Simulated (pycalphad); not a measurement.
**Effect of Fe content in Mn-Fe**

All values are pycalphad results on the COST 507 light-alloy database (1999) (1 atm), not direct measurements. The data set is of 1999 and partly superseded. Phase fractions are per mole of atoms. Diffusion is slow at the low end, where real alloys seldom reach equilibrium.

```json
[
 {"alloy": "Mn-0.8436Fe (wt.%)", "liquidus (K)": "1518", "first solid": "bcc", "solidus (K)": "1517", "phases at 550 K": "α-Mn 1.00"},
 {"alloy": "Mn-3.383Fe (wt.%)", "liquidus (K)": "1514", "first solid": "bcc", "solidus (K)": "1514", "phases at 550 K": "α-Mn 1.00"},
 {"alloy": "Mn-5.078Fe (wt.%)", "liquidus (K)": "1512", "first solid": "bcc", "solidus (K)": "1512", "phases at 550 K": "α-Mn 1.00"},
 {"alloy": "Mn-6.763Fe (wt.%)", "liquidus (K)": "1510", "first solid": "bcc", "solidus (K)": "1510", "phases at 550 K": "α-Mn 1.00"},
 {"alloy": "Mn-13.51Fe (wt.%)", "liquidus (K)": "1508", "first solid": "fcc", "solidus (K)": "1507", "phases at 550 K": "α-Mn 1.00"}
]
```
